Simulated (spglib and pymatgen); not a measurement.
## EuInPt4 in F-43m

Space group F-43m (No. 216); a = 7.6506 Å, b = 7.6506 Å, c = 7.6506 Å, α = 90.00°, β = 90.00°, γ = 90.00°

```
atom  site  symmetry       x       y       z
----  ----  --------  ------  ------  ------
Eu      4b      -43m  0.5000  0.5000  0.5000
In      4c      -43m  0.2500  0.2500  0.2500
Pt     16e       .3m  0.8755  0.8755  0.8755
```

### Question
How many optical modes are there at Γ, of which symmetry, and which show in IR and Raman spectra?

### Answer
Point group -43m, 6 atoms in the primitive cell, 18 modes. Γ = A1 + E + T1 + 4T2. Acoustic: T2. IR active: 3T2. Raman active: A1 + E + 3T2. Silent: T1. (Labels as in phonopy's character tables, standard setting.)

Structure: Materials Project mp-1077596, relaxed with DFT. Analysis: spglib and pymatgen, 0.01 Å.
